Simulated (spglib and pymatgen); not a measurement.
**Ti5Si4 in P4₁2₁2**

```cif
data_Si16Ti20
_chemical_formula_sum 'Ti20 Si16'
_space_group_name_H-M_alt 'P41212'
_space_group_IT_number 92
_space_group_name_Hall 'P 4abw 2nw'
_cell_length_a 6.68896
_cell_length_b 6.68896
_cell_length_c 12.15760
_cell_angle_alpha 90.000
_cell_angle_beta 90.000
_cell_angle_gamma 90.000
loop_
_atom_site_label
_atom_site_type_symbol
_atom_site_symmetry_multiplicity
_atom_site_Wyckoff_symbol
_atom_site_fract_x
_atom_site_fract_y
_atom_site_fract_z
_atom_site_occupancy
Ti1 Ti 8 b 0.49586 0.35091 0.12793 1
Ti2 Ti 8 b 0.00256 0.34535 0.21786 1
Ti3 Ti 4 a 0.17113 0.17113 0.00000 1
Si1 Si 8 b 0.30088 0.04535 0.18685 1
Si2 Si 8 b 0.35764 0.29423 0.32719 1
```

Problem. What layers does a cut along (110) meet, and what is the surface unit cell?

Solution. Surface mesh 9.460 Å × 12.158 Å, angle 90.0°, area 115.01 Å². The stacking repeats (up to a lateral shift) every 4.730 Å. Layers (atoms within 0.1 Å grouped), per mesh:

```json
[
 {"layer": "1", "height (Å)": "0.01", "atoms": "Si4 Ti5", "gap to next (Å)": "0.43"},
 {"layer": "2", "height (Å)": "0.44", "atoms": "Si2", "gap to next (Å)": "0.50"},
 {"layer": "3", "height (Å)": "0.94", "atoms": "Ti4", "gap to next (Å)": "0.41"},
 {"layer": "4", "height (Å)": "1.35", "atoms": "Si2", "gap to next (Å)": "0.30"},
 {"layer": "5", "height (Å)": "1.65", "atoms": "Ti2", "gap to next (Å)": "0.30"},
 {"layer": "6", "height (Å)": "1.95", "atoms": "Si2", "gap to next (Å)": "0.41"},
 {"layer": "7", "height (Å)": "2.35", "atoms": "Ti4", "gap to next (Å)": "0.50"},
 {"layer": "8", "height (Å)": "2.86", "atoms": "Si2", "gap to next (Å)": "0.43"},
 {"layer": "9", "height (Å)": "3.28", "atoms": "Ti5 Si4", "gap to next (Å)": "1.46"}
]
```

Structure: Materials Project mp-505527, relaxed with DFT. Worked out with spglib and pymatgen to 0.01 Å.
